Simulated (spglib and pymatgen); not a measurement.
**CeSi2Pt structure problem**

Input:

```xyz
8
Lattice="2.1389 -8.3994 0.0000 2.1389 8.3994 0.0000 0.0000 0.0000 4.2111" Properties=species:S:1:pos:R:3 pbc="T T T"
Ce     2.1389     1.7472     3.1583
Ce     2.1389    -1.7472     1.0528
Si     2.1389     7.8015     3.1583
Si     2.1389    -7.8015     1.0528
Si     2.1389     4.1844     1.0528
Si     2.1389    -4.1844     3.1583
Pt     2.1389    -5.3902     1.0528
Pt     2.1389     5.3902     3.1583
```

Question: Reduce this cell to its standard setting and name the space group.

Answer: Orthorhombic, point group mmm, Pearson symbol oS16; the primitive cell holds 8 atoms. Sites, in one of the equivalent choices of origin:

Space group Cmcm (No. 63); a = 4.278 Å, b = 16.799 Å, c = 4.211 Å, α = β = γ = 90.00°

| atom | site | symmetry | x | y | z |
|---|---|---|---|---|---|
| Ce | 4c | m2m | 0.0000 | 0.6040 | 0.2500 |
| Si | 4c | m2m | 0.0000 | 0.0356 | 0.7500 |
| Si | 4c | m2m | 0.0000 | 0.2509 | 0.2500 |
| Pt | 4c | m2m | 0.0000 | 0.1791 | 0.7500 |

The structure is the DFT-relaxed one (GGA, GGA+U or r2SCAN) of Materials Project entry mp-3284. By spglib and pymatgen, symprec 0.01 Å.
